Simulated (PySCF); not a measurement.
Gas-phase reaction: 2 SiF3NH2 + 2 SiH4 ⇌ 4 SiH2F + 2 HF + N2H2

Energies from PySCF, thermal terms from the rigid-rotor harmonic-oscillator model, ideal gas at 1 bar. † marks an energy on the PBE0/def2-TZVP geometry and frequencies; other levels use their own. MP2 freezes the core. 6-31G* has spherical d functions here. Open shells (unrestricted): SiH2F (multiplicity 2); the rest are closed-shell singlets. B3LYP is the form with VWN-RPA correlation. SiF3NH2, SiH2F: computed as isolated molecules; such fragments, hydroxides, amides, oligomers or adducts are transient or little studied in the gas. MP2 isn't extrapolated to the basis-set limit; its ΔH°(298 K) is 1436.5 kJ in def2-SVP and 1500.4 kJ in def2-TZVPP. The harmonic model lacks anharmonicity and excited electronic states, which grow with temperature; levels with a mode under 35 cm⁻¹ are left out. Internal rotation in SiF3NH2 is treated as a harmonic vibration of one conformer, which makes the entropy rough.

```
level               ΔE electronic, kJ  ΔH°(298 K), kJ  ΔS°(298 K), J/K  ΔG°(2500 K), kJ
------------------  -----------------  --------------  ---------------  ---------------
B3LYP/6-31G*                     1514            1482              503              306
HF/6-31G*                        1421            1394              501              222
M06-2X/def2-TZVP†                1530            1501              502              328
MP2/def2-SVP†                    1466            1436              502              263
PBE/def2-SVP                     1418            1388              496              235
PBE0/def2-SVP†                   1451            1422              502              249
PBE0/def2-TZVP                   1466            1437              502              264
ωB97X-V/def2-TZVP†               1530            1501              502              328
```
ΔH° is lowest at PBE/def2-SVP and highest at M06-2X/def2-TZVP†. No reference value is set beside these.
